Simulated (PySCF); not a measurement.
Be3, SMILES [Be]1[Be][Be]1. Atoms are numbered in the order given.

```xyz
3

Be    -1.2628     0.0000     0.0000
Be     0.6314    -1.0936     0.0000
Be     0.6314     1.0936     0.0000
```
Charge 0, spin multiplicity 1.

Geometry: B3LYP-D3(BJ)/def2-TZVPD.

All values below come from TDA-M06-2X/def2-TZVPD run with PySCF.

Vertical excitations; the highest root listed may be one member of a degenerate set. Isolated molecule, no solvent. State labels are in the subgroup C2v.

```csv
state,symmetry,energy (eV),λ (nm),f,main pairs
S1,A2,1.32,937,0.000,HOMO→LUMO (degenerate set)
S2,B2,1.32,936,0.000,HOMO−1→LUMO (degenerate set)
S3,B1,1.80,688,0.042,HOMO→LUMO+1 (degenerate set)
S4,A1,1.80,688,0.042,HOMO−1→LUMO+1 (degenerate set)
S5,B1,2.92,425,0.000,"HOMO→LUMO+2 49 %, HOMO−1→LUMO+3 49 %"
S6,A1,3.14,394,0.000,"HOMO−1→LUMO+2 48 %, HOMO→LUMO+3 48 %"
S7,A2,4.14,300,0.000,"HOMO→LUMO+4 45 %, HOMO−1→LUMO+5 44 %"
S8,A2,4.38,283,0.000,"HOMO−1→LUMO+5, HOMO→LUMO+4 (degenerate set)"
S9,B2,4.38,283,0.000,"HOMO−1→LUMO+4, HOMO→LUMO+5 (degenerate set)"
S10,B1,4.77,260,1.088,"HOMO→LUMO+2 26 %, HOMO−1→LUMO+3 26 %, HOMO→LUMO+1 12 %, HOMO→LUMO+9 8 %"
T1,A2,0.72,1719,0,HOMO→LUMO (degenerate set)
T2,B2,0.72,1716,0,HOMO−1→LUMO (degenerate set)
T3,B1,1.10,1122,0,HOMO→LUMO+1 (degenerate set)
T4,A1,1.10,1122,0,HOMO−1→LUMO+1 (degenerate set)
```
Triplets are in the Tamm–Dancoff approximation.
